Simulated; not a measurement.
**Unnamed-code run on SrO (Fm-3m, 2 atoms in the cell): self-consistent single point**

Computed with PBEsol, PAW files made with PBE (plane waves; the unnamed code).

Input as run:

Input for the unnamed code:
```yaml
# SrO
crystal:
  lattice:
    - [0.00000000, 2.56710000, 2.56710000]
    - [2.56710000, 0.00000000, 2.56710000]
    - [2.56710000, 2.56710000, 0.00000000]
  atoms:
    - { symbol: Sr, position_ang: [0.00000000, 0.00000000, 0.00000000] }
    - { symbol: O, position_ang: [2.56710000, 2.56710000, 2.56710000] }
basis:
  ecutwfc: 420.0
kpoints:
  mp_grid: { grid: [8, 8, 8] }
hamiltonian:
  xc: pbesol
  pseudopotentials: { paw: { folder: ./paw }, kind: paw }
scf:
  occupations: { method: fermi_dirac, width: 0.05 }
output:
  forces: true
  eigenvalues: true
  stress: true
```

Output, abridged:

```
WARN dft: RAYON_NUM_THREADS=1 ignored (pool sized by the plan → 1); use --threads N
Pseudopotentials: kind: paw
Pseudopotential: Sr, paw, valence charge 10
Pseudopotential: O, paw, valence charge 6
Crystal: 2 atoms, lattice volume = 33.834 Å³
Basis set: ecut = 420 eV, 645 PW (Γ), exchange–correlation on 50×50×50 points (8 copies of the dense FFT grid, shifted against one another)
Bands: 12, of which v1, the nominal top of the filled ones, is band 8 counted from 1 (7 counted from 0)
Symmetry: 48 space group operations
Space group: Fm-3m (ITA 225), of the structure as read, at distance tolerance 3.2e-5 Å
k-points: 29 of 512
PAW frozen core: Sr, regenerated for the run's functional, and the local potential with it
PAW frozen core: O, regenerated for the run's functional, and the local potential with it
Initial density: superposition of atomic densities (chi_scale 0.1, normalization cell, long waves kept (reshape's long-wave potential 0.00 eV rms))
Initial wavefunctions: pseudopotential atomic-orbital guess
Eigensolver: davidson
Functional: x = pbesol(κ = 0.804, μ = 0.12345679012345678), c = pbesol(β = 0.046)
SCF iter   1: F=—  HF=-4056.683608 eV  |F-HF|=—  |Δ(HF+E_count)|=         —  Δρ=9.85e-2  dr2=2.76e0  ethr=3.10e-3  ⟨swp⟩=9.1  Hψ=2851  notcnv=0
all-band conjugate gradients solve this SCF's bands
preconditioner: auto → none
SCF iter   2: F=—  HF=-4056.107304 eV  |F-HF|=—  |Δ(HF+E_count)|=   5.76e-1  Δρ=1.64e-2  dr2=7.09e-2  ethr=3.10e-3  ⟨swp⟩=2.7  Hψ=904  notcnv=0
SCF iter   3: F=—  HF=-4056.129606 eV  |F-HF|=—  |Δ(HF+E_count)|=   2.23e-2  Δρ=6.52e-3  dr2=1.26e-2  ethr=4.43e-4  ⟨swp⟩=3.0  Hψ=634  notcnv=0
SCF iter   4: F=—  HF=-4056.137545 eV  |F-HF|=—  |Δ(HF+E_count)|=   7.94e-3  Δρ=1.14e-3  dr2=5.69e-4  ethr=7.89e-5  ⟨swp⟩=3.0  Hψ=660  notcnv=0
SCF iter   5: F=—  HF=-4056.137640 eV  |F-HF|=—  |Δ(HF+E_count)|=   9.56e-5  Δρ=2.16e-4  dr2=2.40e-5  ethr=3.56e-6  ⟨swp⟩=2.4  Hψ=503  notcnv=0
SCF iter   6: F=—  HF=-4056.137641 eV  |F-HF|=—  |Δ(HF+E_count)|=   1.28e-6  Δρ=6.98e-5  dr2=2.37e-6  ethr=1.50e-7  ⟨swp⟩=2.4  Hψ=530  notcnv=0
SCF iter   7: F=—  HF=-4056.137641 eV  |F-HF|=—  |Δ(HF+E_count)|=   4.55e-7  Δρ=1.58e-5  dr2=1.24e-7  ethr=1.48e-8  ⟨swp⟩=2.4  Hψ=447  notcnv=0
SCF iter   8: F=-4056.137641 eV  HF=-4056.137641 eV  |F-HF|=6.51e-10  |Δ(HF+E_count)|=   3.00e-8  Δρ=1.57e-6  dr2=7.73e-10  ethr=6.25e-10  ⟨swp⟩=5.8  Hψ=1686  notcnv=0
SCF 1 converged in 8 iterations: F = -4056.137641 eV  dr2 = 7.73e-10
SCF converged after 8 iterations
Free energy (F): -4056.137641 eV
Harris-Foulkes:  -4056.137641 eV  (|F-HF|=6.51e-10)
Internal energy: -4056.137641 eV  (E = F + TS)
E sigma→0 (E₀):  -4056.137641 eV
Fermi energy:    9.468728 eV
--- Per-component energies (eV) ---
  E_band       = -58.299733
  E_kinetic    = 403.338719
  E_local      = -877.740560  (includes V_loc(G=0)·N_el)
  E_nonlocal   = 287.055457
  E_hartree    = 231.681734
  E_xc         = -246.465728
  E_vxc        = -248.757321  (∫ρ·V_xc dr)
  E_paw        = -2796.390170  (= ΣΔE_a)
  E_vpaw       = -85.560773  (= ΣTr[D̂ρ^β])
  E_aug_tail   = 0.000744  (compensation charges beyond the density's cutoff)
  E_ewald      = -1057.787473
  E_core_change = 0.169636  (= ΣΔE_core)
  E_smearing   = -0.000000  (= −TS)
  E_closure    = 0.000000  (closes the sum)
  Σ components = -4056.137641   (vs F -4056.137641, Δ=0.00e0)
--- Forces (eV/Å), atoms counted from 1 ---
  atom   1  Sr    -0.00000000     0.00000000     0.00000000
  atom   2  O      0.00000000    -0.00000000    -0.00000000
  max |Σ_I F_I| component: 1.95e-29 eV/Å
--- Stress (GPa, compression-positive) ---
       -0.624274      -0.000000      -0.000000
        0.000000      -0.624274      -0.000000
       -0.000000       0.000000      -0.624274
  P = ⅓ Tr σ = -0.6243 GPa (-6.243 kbar)
  The stress holds the Pulay correction. Without it, at fixed plane waves, as pw.x and ABINIT print it: P = -0.8658 GPa
--- Band table (eV; the first three rows and the last of 29) ---
  k-point 0: bands = ["-24.3145", "-7.1399", "-5.9620", "-5.9620", "-5.9620", "7.8353", "7.8353", "7.8353", "11.7171", "14.0572", "14.0572", "14.0572"]
  k-point 1: bands = ["-24.2937", "-7.4977", "-5.9746", "-5.9746", "-5.6559", "7.3703", "7.6387", "7.6387", "12.4281", "13.8814", "14.3646", "14.3646"]
  k-point 2: bands = ["-24.2428", "-8.0720", "-6.0046", "-6.0046", "-5.2071", "6.5322", "7.2141", "7.2141", "13.7861", "13.9809", "15.2032", "15.2032"]
  k-point 28: bands = ["-24.1255", "-7.8046", "-6.6680", "-6.6680", "-5.3974", "6.7023", "7.4174", "7.4174", "13.8110", "13.8110", "16.5215", "19.1041"]
```

The run converged in 8 iterations.

The starting cell has typed, rounded lattice constants, without a prior relaxation at this level. Its lattice was rescaled by up to half a per cent. The unnamed code's pressure includes its estimate of the finite-basis (Pulay) stress.
